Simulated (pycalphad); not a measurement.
# Freezing of Zn-Sn alloys with rising Sn

Computed with pycalphad from the COST 507 light-alloy database (1999), at 1 atm. These are 1990s assessments: newer ones move some temperatures and phases. Phase fractions are per mole of atoms.

Scheil-Gulliver runs (no diffusion in the solid, steps of 2 K) beside full equilibrium.

```
alloy              liquidus (K)  Scheil, half solid (K)  Scheil, 80 % solid (K)  Scheil, invariant end (K)  liquid left at that end  equilibrium solidus (K)
-----------------  ------------  ----------------------  ----------------------  -------------------------  -----------------------  -----------------------
Zn-29.35Sn (at.%)           ___                     ___    at the invariant end                        472                      ___                      472
Zn-44.02Sn (at.%)           620    at the invariant end    at the invariant end                        472                     0.51                      472
Zn-58.7Sn (at.%)            586    at the invariant end    at the invariant end                        472                     0.68                      472
```

Problem. What belongs in the gaps?

Solution. 
- Zn-29.35Sn (at.%), liquidus (K): 639
- Zn-29.35Sn (at.%), Scheil, half solid (K): 586
- Zn-29.35Sn (at.%), liquid left at that end: 0.34
